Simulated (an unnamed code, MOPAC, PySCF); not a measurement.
Members of the series GeXY, Y = methyl; each row names its spin state. Isolated molecules, 0 K electronic values unless said otherwise. One relaxed conformer stands for each flexible species; it need not be the lowest. Strings in code marks are SMILES.

Quantity: adiabatic spin-state energy, in kcal/mol. HF references are unrestricted for open shells and restricted for singlets. The restricted reference of `[CH3][Ge][Cl]`, `[CH3][Ge][SiH3]`, `[BH2][Ge][CH3]` and `[C-]#[N+][Ge][CH3]` is unstable towards unrestricted orbitals. Semi-empirical values (MOPAC) are differences of heats of formation.

Level 1: frozen-core CCSD(T)/cc-pVDZ // B3LYP-D3(BJ)/def2-TZVP (unnamed code)
Level 2: CAM-B3LYP/cc-pVTZ // B3LYP-D3(BJ)/def2-TZVP (unnamed code)
Level 3: B3LYP/6-31G* // B3LYP-D3(BJ)/def2-TZVP (PySCF)
Level 4: PM6 // B3LYP-D3(BJ)/def2-TZVP (MOPAC)

| species | level 1 | level 2 | level 3 | level 4 |
|---|---|---|---|---|
| `[CH3][Ge][CH]=O`: multiplicity 3 minus multiplicity 1 | ___ | 20.0 | 17.9 | 11.0 |
| `[C-]#[N+][Ge][CH3]`: multiplicity 3 minus multiplicity 1 | 38.4 | 41.6 | 40.6 | 30.9 |
| `[BH2][Ge][CH3]`: multiplicity 3 minus multiplicity 1 | 7.76 | 9.25 | ___ | 9.58 |
| `[CH3][Ge][F]`: multiplicity 3 minus multiplicity 1 | 45.5 | ___ | 47.3 | 41.2 |
| `[CH3][Ge][OH]`: multiplicity 3 minus multiplicity 1 | ___ | 47.0 | 45.7 | 40.7 |
| `[CH3][Ge][SH]`: multiplicity 3 minus multiplicity 1 | 37.0 | 39.4 | 39.1 | ___ |
| `[CH3][Ge][SiH3]`: multiplicity 3 minus multiplicity 1 | ___ | 18.8 | ___ | -8.53 |
| `[CH3][Ge][Cl]`: multiplicity 3 minus multiplicity 1 | 39.9 | 43.0 | 42.4 | ___ |

**Question.** Fill in the missing entries.

**Answer.** 
- `[CH3][Ge][CH]=O`: multiplicity 3 minus multiplicity 1, level 1: 19.2
- `[BH2][Ge][CH3]`: multiplicity 3 minus multiplicity 1, level 3: 9.61
- `[CH3][Ge][F]`: multiplicity 3 minus multiplicity 1, level 2: 48.2
- `[CH3][Ge][OH]`: multiplicity 3 minus multiplicity 1, level 1: 44.5
- `[CH3][Ge][SH]`: multiplicity 3 minus multiplicity 1, level 4: 25.6
- `[CH3][Ge][SiH3]`: multiplicity 3 minus multiplicity 1, level 1: 16.2
- `[CH3][Ge][SiH3]`: multiplicity 3 minus multiplicity 1, level 3: 19.6
- `[CH3][Ge][Cl]`: multiplicity 3 minus multiplicity 1, level 4: 34.9
